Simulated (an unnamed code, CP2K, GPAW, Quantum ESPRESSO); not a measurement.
Code comparison for CoAgO2 (P1, 8 atoms in the cell)

Self-consistent single point.

```xyz
8
Lattice="2.8615 0.0000 0.0000 -1.4308 2.4781 0.0000 0.0000 0.0000 12.2857" Properties=species:S:1:pos:R:3 pbc="T T T"
Co     0.0201    -0.0272    -0.0221
Co     0.0601     0.0552     6.0873
Ag     1.4800     0.8433     9.2589
Ag    -0.0441     1.6186     3.0656
O      1.4038     0.8944     7.1117
O      0.0170     1.6580     5.2883
O     -0.0387     1.6150     0.9091
O      1.3940     0.7772    11.3012
```

All programs got the same cell, k-point mesh and kind of occupations (some realise fixed ones as a very narrow smearing) (in the unnamed code's words: kpoints.mp_grid.grid = 6 6 2; scf.occupations.method = fixed); potentials, basis and cutoffs are each program's usual ones.

| code | model | pressure (GPa) | largest force (eV/Å) | gap on the mesh (eV) | cutoff |
|---|---|---|---|---|---|
| unnamed code | LDA (PW92), PAW files made with PBE | -8.34 | 3.314 | 0.119 | default |
| CP2K | LDA (Pade form), GPW, DZVP-MOLOPT-SR-GTH basis, GTH-PADE potentials (GTH_POTENTIALS) | -5.87 | 3.445 | 0.135 | grid 600 Ry |
| GPAW | LDA (Perdew-Wang 92), GPAW PAW datasets LDA (gpaw-data 1.0.1) | – | 3.400 | 0.120 | 900 eV |
| Quantum ESPRESSO | LDA (PZ), PSlibrary PAW (LDA) pseudopotentials | -7.59 | 3.400 | 0.119 | 55 Ry |

Size of the force on each atom (eV/Å): Sizes of forces hide their directions.

| code | Co1 | Co2 | Ag3 | Ag4 | O5 | O6 | O7 | O8 |
|---|---|---|---|---|---|---|---|---|
| unnamed code | 1.417 | 3.314 | 1.017 | 0.167 | 1.038 | 2.377 | 0.721 | 1.184 |
| CP2K | 1.474 | 3.445 | 1.089 | 0.197 | 1.105 | 2.460 | 0.754 | 1.290 |
| GPAW | 1.476 | 3.400 | 1.001 | 0.164 | 1.002 | 2.581 | 0.742 | 1.095 |
| Quantum ESPRESSO | 1.476 | 3.400 | 1.071 | 0.186 | 1.065 | 2.470 | 0.747 | 1.237 |

A dash marks a value that a program does not give, or that is left out as unsure.

Gaps are read on the mesh.

The spread over the programs that give each value: pressure within 2.47 GPa; largest force within 0.131 eV/Å; gap on the mesh within 0.016 eV.

The starting cell comes from a database of computed structures (which also holds hypothetical and non-ambient phases and stackings), without a prior relaxation at this level. Its atoms were displaced at random from the sites of space group no. 194. On the unnamed code's run: Spin polarisation is off, so a magnetic state, if there is one, cannot be reached. In the base run, with a pressure of about -8 GPa the cell is away from its equilibrium volume at this level. In the base run, forces exceed 1 eV/Å.

**Question.** Why do the programs differ, and what cannot be compared?

**Answer.** Differences of this kind can come from the potentials, where these differ, and from what each basis and cutoff leave unconverged. The valence holds different numbers of electrons (unnamed code 96, CP2K 80, GPAW 76, Quantum ESPRESSO 64). The zero of total energies and Fermi levels follows the potentials and each program's conventions, so they are not compared here. CP2K uses small atom-centred bases, whose incompleteness enters pressures, forces and empty levels differently from a plane-wave cutoff. The unnamed code's pressure is given at a fixed set of plane waves, as the other plane-wave codes print theirs; with its correction for the finite basis it is -7.75 GPa (the shift of 0.59 GPa shows how far the cutoff is from converged). The pressure of GPAW is left out: its cutoff lies under the one at which its stress was checked. The same LDA comes in different parametrisations, which differ slightly. In the pressure, CP2K (by 2.09) lies more than 1 GPa from the median of the plane-wave programs.

Left out of this page: ABINIT (stopped by limits of time or memory).

Keys are those of the unnamed code.
